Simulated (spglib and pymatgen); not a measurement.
**Hf9V4S in P6₃/mmc**

```cif
data_Hf18S2V8
_chemical_formula_sum 'Hf18 V8 S2'
_space_group_name_H-M_alt 'P63/mmc'
_space_group_IT_number 194
_space_group_name_Hall '-P 6c 2c'
_cell_length_a 8.57942
_cell_length_b 8.57942
_cell_length_c 8.41254
_cell_angle_alpha 90.000
_cell_angle_beta 90.000
_cell_angle_gamma 120.000
loop_
_atom_site_label
_atom_site_type_symbol
_atom_site_symmetry_multiplicity
_atom_site_Wyckoff_symbol
_atom_site_fract_x
_atom_site_fract_y
_atom_site_fract_z
_atom_site_occupancy
Hf1 Hf 12 k 0.39127 0.19563 0.05113 1
Hf2 Hf 6 h 0.08787 0.54394 0.25000 1
V1 V 2 a 0.00000 0.00000 0.00000 1
V2 V 6 h 0.10699 0.21397 0.25000 1
S1 S 2 d 0.66667 0.33333 0.25000 1
```

Question: What layers does a cut along (001) meet, and what is the surface unit cell?

Answer: Surface mesh 8.579 Å × 8.579 Å, angle 120.0°, area 63.75 Å². The stacking repeats (up to a lateral shift) every 8.413 Å. Layers (atoms within 0.1 Å grouped), per mesh:

```json
[
 {"layer": "1", "height (Å)": "0.00", "atoms": "Hf3 S V3", "gap to next (Å)": "1.67"},
 {"layer": "2", "height (Å)": "1.67", "atoms": "Hf3", "gap to next (Å)": "0.43"},
 {"layer": "3", "height (Å)": "2.10", "atoms": "V", "gap to next (Å)": "0.43"},
 {"layer": "4", "height (Å)": "2.53", "atoms": "Hf3", "gap to next (Å)": "1.67"},
 {"layer": "5", "height (Å)": "4.21", "atoms": "Hf3 S V3", "gap to next (Å)": "1.67"},
 {"layer": "6", "height (Å)": "5.88", "atoms": "Hf3", "gap to next (Å)": "0.43"},
 {"layer": "7", "height (Å)": "6.31", "atoms": "V", "gap to next (Å)": "0.43"},
 {"layer": "8", "height (Å)": "6.74", "atoms": "Hf3", "gap to next (Å)": "1.67"}
]
```

Structure: Materials Project mp-17105, relaxed with DFT. (spglib and pymatgen; tolerance 0.01 Å.)
